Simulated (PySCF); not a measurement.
NaH, SMILES [NaH]. The structure is a stationary point at PBE-D3(BJ)/def2-TZVPD.

The numbers are results of PBE-D3(BJ)/def2-TZVPD run with PySCF 2.14.0, not measurements.

Harmonic wavenumbers (cm⁻¹): 1142. Rotational constants (GHz): 147.0 (linear); symmetry number 1.

Q: Work out the zero-point energy and the ideal-gas rigid-rotor harmonic-oscillator thermochemistry at 298.15 K and 1 atm.

A: ZPE = ½ Σ hcν = ½ × 1142 cm⁻¹ = 6.83 kJ/mol. H − E(el) = 15.56 kJ/mol. Entropy in J/(mol K): translation 148.38, rotation 39.44, vibration 0.22, total 188.04. G − E(el) = -40.51 kJ/mol. Cp = 30.13 J/(mol K).
